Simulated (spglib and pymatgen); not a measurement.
## ZnCoF6: one structure

```
CELL_PARAMETERS angstrom
      2.43864     1.40795     4.32525
     -2.43864     1.40795     4.32525
      0.00000    -2.81589     4.32525
ATOMIC_POSITIONS crystal
  Zn 0.50000 0.50000 0.50000
  Co 0.00000 0.00000 0.00000
  F  0.22952 0.62794 0.90521
  F  0.77048 0.37206 0.09479
  F  0.62794 0.90521 0.22952
  F  0.37206 0.09479 0.77048
  F  0.90521 0.22952 0.62794
  F  0.09479 0.77048 0.37206
```

### Question
Give it as an XYZ file.

### Answer

```xyz
8
Lattice="2.4386 1.4079 4.3253 -2.4386 1.4079 4.3253 0.0000 -2.8159 4.3253" Properties=species:S:1:pos:R:3 pbc="T T T"
Zn     0.0000     0.0000     6.4879
Co     2.4386     1.4079     4.3253
F     -0.9716    -1.3417     7.6240
F      0.9716     1.3417     5.3517
F     -0.6762     1.5123     7.6240
F      0.6762    -1.5123     5.3517
F      1.6478    -0.1706     7.6240
F     -1.6478     0.1706     5.3517
```

The structure is the DFT-relaxed one (GGA, GGA+U or r2SCAN) of Materials Project entry mp-1392030. (spglib and pymatgen; tolerance 0.01 Å.)
